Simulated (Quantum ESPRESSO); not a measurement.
LiLaSO (P4/nmm) under strain

```
LaLiOS
1.0
    4.02141     0.00000     0.00000
    0.00000     4.02141     0.00000
    0.00000     0.00000     8.77209
Li La S O
2 2 2 2
Direct
  0.50000   0.50000   0.50000
  0.00000   0.00000   0.50000
  0.00000   0.50000   0.85822
  0.50000   0.00000   0.14178
  0.50000   0.00000   0.66124
  0.00000   0.50000   0.33876
  0.00000   0.00000   0.00000
  0.50000   0.50000   0.00000
```
The cell comes from the Materials Project (a computed structure). It is LiLaSO in P4/nmm; whether this form has been observed was not checked. Stability against distortions was not tested. Forces on the atoms reach 0.28 eV/Å at this level. The run has no spin polarisation.

Isotropic strain: all lattice vectors are scaled together, so the volume changes by about three times as much; fractional positions kept.

Method: field gradients by the PAW reconstruction of the field gradient on a scalar-relativistic PBE ground state (a modified build of Quantum ESPRESSO, JTH datasets), 30 Ha, k-mesh 6×6×3 through Γ. Values are those of the named site's first atom. Cores are frozen. Against all-electron runs on small test molecules, this scheme's |Vzz| missed by +6 % on Li, −3 % on S, −2 to +6 % on O. La had no test against all-electron runs. Spin–orbit coupling is left out, a limit on La.

| lattice scale factor | Vzz La (a.u.) | Vzz S (a.u.) |
|---|---|---|
| 0.98 | 1.045 | -0.068 |
| 1 | 0.984 | -0.091 |
| 1.02 | 0.927 | -0.111 |
